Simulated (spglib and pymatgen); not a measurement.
An unreduced description of a crystal follows.

```yaml
crystal:
  lattice:
    - [0.00000, 5.50450, 5.50450]
    - [-11.00899, -5.50450, -5.50450]
    - [-5.50450, -5.50450, 0.00000]
  atoms:
    - { symbol: Ce, position: [0.83415, 0.60504, 0.40065] }
    - { symbol: Cl, position: [0.08307, 0.85396, 0.90281] }
    - { symbol: Cl, position: [0.58523, 0.35612, 0.89849] }
    - { symbol: Cl, position: [0.08307, 0.35612, 0.89849] }
    - { symbol: Cl, position: [0.58523, 0.85396, 0.90281] }
    - { symbol: Cl, position: [0.58523, 0.35612, 0.40065] }
    - { symbol: Cl, position: [0.08307, 0.85396, 0.40065] }
    - { symbol: Na, position: [0.33415, 0.10504, 0.40065] }
    - { symbol: Rb, position: [0.58415, 0.85504, 0.40065] }
    - { symbol: Rb, position: [0.08415, 0.35504, 0.40065] }
```

Q: Reduce this cell to its standard setting and name the space group.

A: Cubic, point group m-3m, Pearson symbol cF40; the primitive cell holds 10 atoms. Sites, in one of the equivalent choices of origin:

Space group Fm-3m (No. 225); a = 11.009 Å, b = 11.009 Å, c = 11.009 Å, α = 90.00°, β = 90.00°, γ = 90.00°

```json
[
 {"atom": "Rb", "site": "8c", "symmetry": "-43m", "x": "0.2500", "y": "0.2500", "z": "0.2500"},
 {"atom": "Na", "site": "4b", "symmetry": "m-3m", "x": "0.5000", "y": "0.5000", "z": "0.5000"},
 {"atom": "Ce", "site": "4a", "symmetry": "m-3m", "x": "0.0000", "y": "0.0000", "z": "0.0000"},
 {"atom": "Cl", "site": "24e", "symmetry": "4m.m", "x": "0.0000", "y": "0.0000", "z": "0.2489"}
]
```

Structure: Materials Project mp-1110704, relaxed with DFT. Analysis: spglib and pymatgen, 0.01 Å.
